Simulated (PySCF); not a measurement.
Gas-phase reaction: 2 H3SiOCH3 + C4H8 (isobutene) → 2 (CH3)3SiOH

Method: PySCF energies plus ideal-gas RRHO corrections (1 bar). † marks an energy on the PBE0/def2-TZVP geometry and frequencies; other levels use their own. MP2 freezes the core. 6-31G* has spherical d functions here. All species are closed-shell singlets. B3LYP is the form with VWN-RPA correlation. MP2 isn't extrapolated to the basis-set limit; its ΔH°(298 K) is -408.4 kJ in def2-SVP and -474.8 kJ in def2-TZVPP. The harmonic model lacks anharmonicity and excited electronic states, which grow with temperature; levels with a mode under 35 cm⁻¹ are left out. Internal rotation in H3SiOCH3, C4H8 (isobutene), (CH3)3SiOH is treated as a harmonic vibration of one conformer, which makes the entropy rough.

ΔH° and ΔS° at 298 K: B3LYP/6-31G* -357 kJ, -140 J/K; MP2/def2-TZVPP† -475 kJ, -144 J/K; PBE/def2-TZVP† -435 kJ, -144 J/K; r2SCAN/def2-TZVP† -462 kJ, -144 J/K; LDA/def2-TZVP† -476 kJ, -144 J/K.

### Question
With the heat capacities included, give log10 K (1 bar) at 800, 1200, 1600, 1800, 2500 K from B3LYP/6-31G*, MP2/def2-TZVPP†, PBE/def2-TZVP†, r2SCAN/def2-TZVP†, LDA/def2-TZVP†.

### Answer
```json
[
 {"T (K)": "800", "B3LYP/6-31G*": "16.7", "MP2/def2-TZVPP†": "24.2", "PBE/def2-TZVP†": "21.6", "r2SCAN/def2-TZVP†": "23.4", "LDA/def2-TZVP†": "24.3"},
 {"T (K)": "1200", "B3LYP/6-31G*": "9.3", "MP2/def2-TZVPP†": "14.3", "PBE/def2-TZVP†": "12.6", "r2SCAN/def2-TZVP†": "13.8", "LDA/def2-TZVP†": "14.4"},
 {"T (K)": "1600", "B3LYP/6-31G*": "5.7", "MP2/def2-TZVPP†": "9.4", "PBE/def2-TZVP†": "8.1", "r2SCAN/def2-TZVP†": "9.0", "LDA/def2-TZVP†": "9.5"},
 {"T (K)": "1800", "B3LYP/6-31G*": "4.5", "MP2/def2-TZVPP†": "7.8", "PBE/def2-TZVP†": "6.6", "r2SCAN/def2-TZVP†": "7.4", "LDA/def2-TZVP†": "7.8"},
 {"T (K)": "2500", "B3LYP/6-31G*": "1.9", "MP2/def2-TZVPP†": "4.2", "PBE/def2-TZVP†": "3.4", "r2SCAN/def2-TZVP†": "3.9", "LDA/def2-TZVP†": "4.2"}
]
```
